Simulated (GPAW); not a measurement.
Input and output of a relaxation of cell and atoms for CsH (Pm-3m, 2 atoms in the cell) (GPAW).

Level of theory: LDA (Perdew-Wang 92), GPAW PAW datasets LDA (gpaw-data 1.0.1) (plane waves; GPAW).

```
CsH
1.0
    3.81459     0.00000     0.00000
    0.00000     3.81459     0.00000
    0.00000     0.00000     3.81459
Cs H
1 1
Cartesian
  0.00000   0.00000   0.00000
  1.90730   1.90730   1.90730
```

Reference input (self-consistent single point, DFT LDA (Perdew-Wang 92), plane waves, GPAW PAW datasets LDA (gpaw-data 1.0.1)): mode = pw; ecut = 850 eV; xc = LDA; kpts = 7 7 7; mesh shift (steps) = 0 0 0; occupations.name = fermi-dirac; occupations.width = 0 eV; nbands = -8; convergence.forces = 0.001 eV/Å; convergence.bands = -6; symmetry.symmorphic = false; symmetry.tolerance = 0.0005. This run's input differs from it in these lines:

```diff
@@ -1,2 +1,4 @@
 from ase import Atoms
+from ase.filters import FrechetCellFilter
+from ase.optimize import BFGS
 from ase.units import GPa
@@ -17,3 +19,3 @@
             nbands=-8,
-            convergence={'forces': 0.001, 'bands': -6},
+            convergence={'forces': 0.001, 'density': 1e-05, 'bands': -6},
             symmetry={'symmorphic': False, 'tolerance': 0.0005},
@@ -23,2 +25,10 @@
 atoms.calc = calc
+
+target = FrechetCellFilter(atoms)
+
+opt = BFGS(target, logfile='-')
+converged = opt.run(fmax=0.05, steps=40)
+print('Relaxation converged:', converged)
+print('Cell:', atoms.cell.cellpar().round(4))
+print(atoms.get_scaled_positions().round(5))
```

Output, abridged:

```
     iter     time        total  log10-change:
                         energy   eigst   dens  force
iter:   1 --:--:--    -6.119922   +1.42
iter:   2 --:--:--    -5.909195   +0.34  -0.89
iter:   3 --:--:--    -4.898445   -0.81  -0.93
iter:   4 --:--:--    -4.908590   -2.57  -1.58
iter:   5 --:--:--    -4.897330   -3.51  -1.61
iter:   6 --:--:--    -4.890681   -3.23  -1.84
iter:   7 --:--:--    -4.890724   -4.63  -2.60
iter:   8 --:--:--    -4.890630c  -5.19  -2.54
iter:   9 --:--:--    -4.890600c  -5.21  -2.82
iter:  10 --:--:--    -4.890600c  -6.96  -3.17
iter:  11 --:--:--    -4.890597c  -7.08  -3.17
iter:  12 --:--:--    -4.890604c  -6.27  -3.11
iter:  13 --:--:--    -4.890602c  -6.49  -3.44
iter:  14 --:--:--    -4.890602c  -7.99c -3.41
iter:  15 --:--:--    -4.890603c  -6.99  -3.44
iter:  16 --:--:--    -4.890603c  -8.11c -3.92
iter:  17 --:--:--    -4.890603c  -9.20c -4.19
iter:  18 --:--:--    -4.890603c  -8.45c -4.29
iter:  19 --:--:--    -4.890603c  -9.60c -4.68
iter:  20 --:--:--    -4.890603c  -9.30c -4.72
iter:  21 --:--:--    -4.890603c -10.04c -5.01c
iter:  22 --:--:--    -4.890603c -11.25c -5.09c -25.14c
Converged after 22 iterations.

Dipole moment: (0.000000, 0.000000, 0.000000) |e|*Ang

Energy contributions relative to reference atoms: (reference = -211646.394224)

Kinetic:         +1.676819
Potential:       -1.177805
External:        +0.000000
XC:              -5.352250
Entropy (-ST):   +0.000000
Local:           -0.037368
SIC:             +0.000000
--------------------------
Free energy:     -4.890603
Extrapolated:    -4.890603

Showing only first 2 kpts
 Kpt  Band  Eigenvalues  Occupancy
  0     3     -4.23818    2.00000
  0     4      1.56559    2.00000
  0     5      6.77864    0.00000
  0     6      6.77864    0.00000

  1     3     -4.20865    2.00000
  1     4      1.88684    2.00000
  1     5      6.90161    0.00000
  1     6      7.16165    0.00000

Fermi level: 4.78816

Gap: 2.741 eV
Transition (v -> c):
   [... lines left out ...]
Direct gap: 2.864 eV
Atomic positions and initial magnetic moments
Free energy:     -4.894852
Fermi level: 4.84108
Gap: 2.760 eV
Direct gap: 2.872 eV
Atomic positions and initial magnetic moments
Free energy:     -4.933178
Fermi level: 6.10581
Gap: 2.750 eV
   [... lines left out ...]
     0.000000     0.000620     0.000000
     0.000000     0.000000     0.000620

Forces in eV/Ang:
  0 Cs    0.00000    0.00000   -0.00000
  1 H    -0.00000   -0.00000   -0.00000

BFGS:    3 --:--:--       -4.935656        0.015113
Relaxation converged: True
Cell: [ 3.6539  3.6539  3.6539 90.     90.     90.    ]
[[0.  0.  0. ]
 [0.5 0.5 0.5]]
Energy (eV): -4.935656
Stress (GPa, Voigt): [0.0993 0.0993 0.0993 0.     0.     0.    ]
```

The run converged. GPAW prints stress with tension positive. 

Summary of the result:
- Free energy E − TS (from the program's reference atoms): -4.9357 eV
- Top of the valence band (on the code's own zero): 4.41 eV
- Gap on the k-point mesh: 2.83 eV
- Pressure: -0.10 GPa
- Final cell: a = 3.654 Å, b = 3.654 Å, c = 3.654 Å, α = 90.00°, β = 90.00°, γ = 90.00°
- Final volume per atom: 24.39 Å³
- Relaxation steps: 3

The starting cell comes from a database of computed structures (which also holds hypothetical and non-ambient phases and stackings), without a prior relaxation at this level. Its lattice was rescaled by a random factor within 2.5 % of one. The relaxation keeps the symmetry of its start, so its end need not be a minimum.

Cost on one core of a shared machine: roughly 70 s.
